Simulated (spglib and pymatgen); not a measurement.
```yaml
crystal:
  lattice:
    - [-2.00714, 2.00714, 5.04640]
    - [2.00714, -2.00714, 5.04640]
    - [2.00714, 2.00714, -5.04640]
  atoms:
    - { symbol: Ce, position: [0.00000, 0.00000, 0.00000] }
    - { symbol: Ni, position: [0.25000, 0.75000, 0.50000] }
    - { symbol: Ni, position: [0.75000, 0.25000, 0.50000] }
    - { symbol: As, position: [0.63344, 0.63344, 0.00000] }
    - { symbol: As, position: [0.36656, 0.36656, 0.00000] }
```

Write the same structure as an XYZ file.


```xyz
5
Lattice="-2.0071 2.0071 5.0464 2.0071 -2.0071 5.0464 2.0071 2.0071 -5.0464" Properties=species:S:1:pos:R:3 pbc="T T T"
Ce     0.0000     0.0000     0.0000
Ni     2.0071     0.0000     2.5232
Ni     0.0000     2.0071     2.5232
As     0.0000     0.0000     6.3932
As     0.0000     0.0000     3.6996
```

Coordinates from mp-21006 of the Materials Project (computed, not measured). Worked out with spglib and pymatgen to 0.01 Å.
